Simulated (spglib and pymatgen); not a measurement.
Space group P-3m1 (No. 164); a = b = 6.025 Å, c = 7.852 Å, α = β = 90.00°, γ = 120.00°

```
atom  site  symmetry       x       y       z
----  ----  --------  ------  ------  ------
K       2d       3m.  0.6667  0.3333  0.2980
Rb      1a      -3m.  0.0000  0.0000  0.0000
Dy      1b      -3m.  0.0000  0.0000  0.5000
V       2d       3m.  0.3333  0.6667  0.2527
O       2d       3m.  0.3333  0.6667  0.0386
O       6i       .m.  0.1742  0.3484  0.3292
```

All O atoms are moved by 0.15 Å along [110], the rest is kept.

Problem. Which space group has the crystal after this change?

Solution. Monoclinic, point group 2 (order 2, from 12), Pearson symbol mS28. (No energy is implied.) Sites in one of the equivalent settings:

Space group C2 (No. 5); a = 10.4360 Å, b = 6.0252 Å, c = 7.8524 Å, α = β = γ = 90.00°

```csv
atom,site,symmetry,x,y,z
K,4c,1,0.1667,0.5000,0.2980
Rb,2a,2,0.0000,0.0000,0.0000
Dy,2b,2,0.5000,0.5000,0.5000
V,4c,1,0.3333,0.0000,0.2527
O,4c,1,0.3333,0.0249,0.0386
O,4c,1,0.1742,0.0249,0.3292
O,4c,1,0.0871,0.2862,0.6708
O,4c,1,0.4129,0.2636,0.3292
```

Coordinates from mp-1211702 of the Materials Project (computed, not measured). By spglib and pymatgen, symprec 0.01 Å.
